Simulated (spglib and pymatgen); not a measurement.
Space group Cmcm (No. 63); a = 3.078 Å, b = 9.824 Å, c = 10.148 Å, α = β = γ = 90.00°

```json
[
 {"atom": "Ca", "site": "4c", "symmetry": "m2m", "x": "0.0000", "y": "0.3798", "z": "0.2500"},
 {"atom": "Ti", "site": "8f", "symmetry": "m..", "x": "0.0000", "y": "0.1241", "z": "0.0646"},
 {"atom": "O", "site": "8f", "symmetry": "m..", "x": "0.0000", "y": "0.2330", "z": "0.6065"},
 {"atom": "O", "site": "4c", "symmetry": "m2m", "x": "0.0000", "y": "0.0617", "z": "0.2500"},
 {"atom": "O", "site": "4b", "symmetry": "2/m..", "x": "0.0000", "y": "0.5000", "z": "0.0000"}
]
```

The cell is strained by +3 % along [111]; perpendicular directions and fractional coordinates are kept.

### Question
What space group results, and how do the sites split?

### Answer
Triclinic, point group -1 (order 2, from 8), Pearson symbol aP14. Sites in one of the equivalent settings:

Space group P-1 (No. 2); a = 3.082 Å, b = 5.201 Å, c = 10.299 Å, α = 91.40°, β = 90.51°, γ = 106.74°

| atom | site | symmetry | x | y | z |
|---|---|---|---|---|---|
| Ca | 2i | 1 | 0.6202 | 0.2403 | 0.2500 |
| Ti | 2i | 1 | 0.1241 | 0.2482 | 0.5646 |
| Ti | 2i | 1 | 0.1241 | 0.2482 | 0.9354 |
| O | 2i | 1 | 0.2330 | 0.4660 | 0.1065 |
| O | 2i | 1 | 0.2330 | 0.4660 | 0.3935 |
| O | 2i | 1 | 0.0617 | 0.1234 | 0.7500 |
| O | 1f | -1 | 0.5000 | 0.0000 | 0.5000 |
| O | 1d | -1 | 0.5000 | 0.0000 | 0.0000 |

Structure: Materials Project mp-3463, relaxed with DFT. Worked out with spglib and pymatgen to 0.01 Å.
